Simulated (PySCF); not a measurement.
Gas-phase reaction: 2 CCl₄ + 3 H₂ = 2 CH₃Cl + 6 Cl

Computed with PySCF and rigid-rotor harmonic-oscillator thermochemistry at 1 bar. The comparison is the NASA 1993 polynomial table, which mixes measured and estimated data. † marks an energy on the PBE0/def2-TZVP geometry and frequencies; other levels use their own. Open shells (unrestricted): Cl (multiplicity 2); the rest are closed-shell singlets. Spin-orbit splitting is ignored; it lowers the true energy and changes the entropy of Cl.

PBE/def2-SVP gives ΔH°(298 K) = 819.7 kJ.

### Question
What does PBE/def2-TZVP† give, and where does the table lie?

### Answer
PBE/def2-TZVP†: 831.4 kJ. Table: 755.4 kJ.
